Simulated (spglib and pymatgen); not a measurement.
**NaTmO$_{2}$ in R-3m**

Space group R-3m, hexagonal axes (No. 166); a = b = 3.3322 Å, c = 16.3799 Å, α = β = 90.00°, γ = 120.00°

```csv
atom,site,symmetry,x,y,z
Na,3b,-3m,0.0000,0.0000,0.5000
Tm,3a,-3m,0.0000,0.0000,0.0000
O,6c,3m,0.0000,0.0000,0.2630
```

The cell is strained by +2 % along [001]; perpendicular directions and fractional coordinates are kept.

Question: Which space group has the crystal after this change?

Answer: Trigonal, point group -3m (order 12, from 12), Pearson symbol hR4. Sites in one of the equivalent settings:

Space group R-3m, hexagonal axes (No. 166); a = b = 3.332 Å, c = 16.707 Å, α = β = 90.00°, γ = 120.00°

| atom | site | symmetry | x | y | z |
|---|---|---|---|---|---|
| Na | 3b | -3m | 0.0000 | 0.0000 | 0.5000 |
| Tm | 3a | -3m | 0.0000 | 0.0000 | 0.0000 |
| O | 6c | 3m | 0.0000 | 0.0000 | 0.2630 |

Structure: Materials Project mp-754825, relaxed with DFT. By spglib and pymatgen, symprec 0.01 Å.
